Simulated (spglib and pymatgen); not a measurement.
```
C
1.0
    2.45617     0.00000     0.00000
   -1.22809     2.12711     0.00000
    0.00000     0.00000     8.52380
C
2
Direct
  0.33333   0.66667   0.00000
  0.66667   0.33333   0.00000
```

Give the reciprocal lattice vectors (with 2π) and the volume of the Brillouin zone.

rows in 1/Å:
```
2.5581  1.4769  0.0000
0.0000  2.9539  0.0000
0.0000  0.0000  0.7371
```

Zone volume 5.570 Å⁻³.

How many irreducible k-points remain of a Γ-centred 18×18×1 mesh, with time reversal?

37 of 324.

The structure is the DFT-relaxed one (GGA, GGA+U or r2SCAN) of Materials Project entry mp-990448. Analysis: spglib and pymatgen, 0.01 Å.
